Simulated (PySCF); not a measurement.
Gas-phase reaction: 3 BH2Cl + 3 N = BCl3 + 3 NH2 + 2 B

Energies from PySCF (xtb for GFN2), thermal terms from the rigid-rotor harmonic-oscillator model, ideal gas at 1 bar. † marks an energy on the PBE0/def2-TZVP geometry and frequencies; other levels use their own. Open shells (unrestricted): N (multiplicity 4), NH2 (multiplicity 2), B (multiplicity 2, electronic degeneracy 6); the rest are closed-shell singlets. GFN2 has no spin-polarisation term. Spin-orbit splitting is ignored; it lowers the true energy and changes the entropy of B. BH2Cl: computed as isolated molecules; such fragments, hydroxides, amides, oligomers or adducts are transient or little studied in the gas. The harmonic model lacks anharmonicity and excited electronic states, which grow with temperature; levels with a mode under 35 cm⁻¹ are left out.

ΔH° and ΔS° at 298 K: GFN2-xTB 5 kJ, 22 J/K; M06-2X/def2-TZVP† 172 kJ, 18 J/K; PBE0/def2-QZVP† 97 kJ, 18 J/K; PBE0/def2-SVP† 147 kJ, 18 J/K; r2SCAN/def2-TZVP† 131 kJ, 18 J/K; ωB97M-V/def2-TZVP† 128 kJ, 18 J/K.

Question: With the heat capacities included, give log10 K (1 bar) at 500, 600, 1200, 1800, 2500 K from GFN2-xTB, M06-2X/def2-TZVP†, PBE0/def2-QZVP†, PBE0/def2-SVP†, r2SCAN/def2-TZVP†, ωB97M-V/def2-TZVP†.

Answer: 
```csv
T (K),GFN2-xTB,M06-2X/def2-TZVP†,PBE0/def2-QZVP†,PBE0/def2-SVP†,r2SCAN/def2-TZVP†,ωB97M-V/def2-TZVP†
500,0.8,-16.9,-9.2,-14.4,-12.7,-12.3
600,0.9,-13.9,-7.4,-11.8,-10.4,-10.1
1200,1.1,-6.4,-3.2,-5.4,-4.7,-4.5
1800,1.1,-4.1,-1.9,-3.4,-2.9,-2.8
2500,0.9,-2.9,-1.3,-2.4,-2.0,-2.0
```
